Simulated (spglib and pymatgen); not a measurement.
TlBi2 in P6/mmm

Space group P6/mmm (No. 191); a = b = 5.709 Å, c = 3.394 Å, α = β = 90.00°, γ = 120.00°

```
atom  site  symmetry       x       y       z
----  ----  --------  ------  ------  ------
Tl      1a     6/mmm  0.0000  0.0000  0.0000
Bi      2d      -6m2  0.3333  0.6667  0.5000
```

**Question.** Do the factor-group analysis of the Γ-point phonons.

**Answer.** Point group 6/mmm, 3 atoms in the primitive cell, 9 modes. Γ = B1g + E2g + 2A2u + 2E1u. Acoustic: A2u + E1u. IR active: A2u + E1u. Raman active: E2g. Silent: B1g. (Labels as in phonopy's character tables, standard setting.)

Coordinates from mp-30469 of the Materials Project (computed, not measured). By spglib and pymatgen, symprec 0.01 Å.
